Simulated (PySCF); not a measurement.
Method: PBE-D3(BJ)/def2-TZVP // PBE-D3(BJ)/def2-SVP in PySCF 2.14.0. Gas-phase values, no solvent. One relaxed conformer stands for a flexible species; it need not be the lowest. 

Reference species: [Nb(OH)5] (neutral, multiplicity 1).

```yaml
HOMO–LUMO gap: 4.41 eV
HOMO: -6.93 eV
coordination_number: 5
charge on the central atom (Mulliken): 1.66 e
```

After one change: the HOMO–LUMO gap drops by 0.99 eV; the HOMO rises by 1.79 eV; the coordination number stays essentially unchanged; the charge on the central atom (Mulliken) decreases by 0.07 e.

Problem. Which change was made? The new species is one of these.
A. [Nb(OH)2(NH2)3]
B. [Nb(OH)4(NH2)]
C. [Nb(NH2)5]
D. [Nb(OH)3(NH2)2]

Solution. C, [Nb(NH2)5]
